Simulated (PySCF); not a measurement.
Gas-phase reaction: 3 AlCl + 3 AlOH ⇌ AlCl₂OH + 2 Al₂O + AlH₂Cl

Method: PySCF energies plus ideal-gas RRHO corrections (1 bar). † marks an energy on the PBE0/def2-TZVP geometry and frequencies. MP2 and CCSD(T) freeze the core. All species are closed-shell singlets. AlCl₂OH, AlH₂Cl: computed as isolated molecules; such fragments, hydroxides, amides, oligomers or adducts are transient or little studied in the gas. MP2 isn't extrapolated to the basis-set limit. CCSD(T) isn't extrapolated to the basis-set limit. Warning, large T1 diagnostic: Al₂O (CCSD(T)/def2-SVP†).

PBE0/def2-SVP† gives ΔH°(298 K) = -425 kJ.

Question: What do CCSD(T)/def2-TZVPP†, CCSD(T)/def2-SVP†, MP2/def2-SVP† give?

Answer: CCSD(T)/def2-TZVPP†: -441 kJ; CCSD(T)/def2-SVP†: -440 kJ; MP2/def2-SVP†: -480 kJ. For scale, ΔH°(298 K) is -425 kJ at this level, -420 kJ at ωB97M-V/def2-TZVP†, and runs from -649 to -382 kJ over the 18 levels computed.
